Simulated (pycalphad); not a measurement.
CALPHAD calculation (pycalphad, COST 507 light-alloy database (1999)), 1 atm. The data set is of 1999 and partly superseded. Kinetics are ignored, which matters at the lower temperatures.

# Al-74.6Cu (wt.%): equilibrium cooling sequence

```
T (K)               phases above              phases below
------  ------------------------  ------------------------
1174.3                    liquid              bcc + liquid
1124.1              bcc + liquid     ALCU_EPSILON + liquid
1008.7     ALCU_EPSILON + liquid              ALCU_EPSILON
857.5               ALCU_EPSILON  ALCU_EPSILON + ALCU_ZETA
855.8   ALCU_EPSILON + ALCU_ZETA    ALCU_DELTA + ALCU_ZETA
```

Changes were sought between steps of 40 K, so a narrower field can be missed.

Database names, with the compositions (at.%) that they take in these runs: ALCU_EPSILON: Cu 56 Al 43; ALCU_ZETA: Cu 55 Al 45; ALCU_DELTA: Cu 60 Al 40.
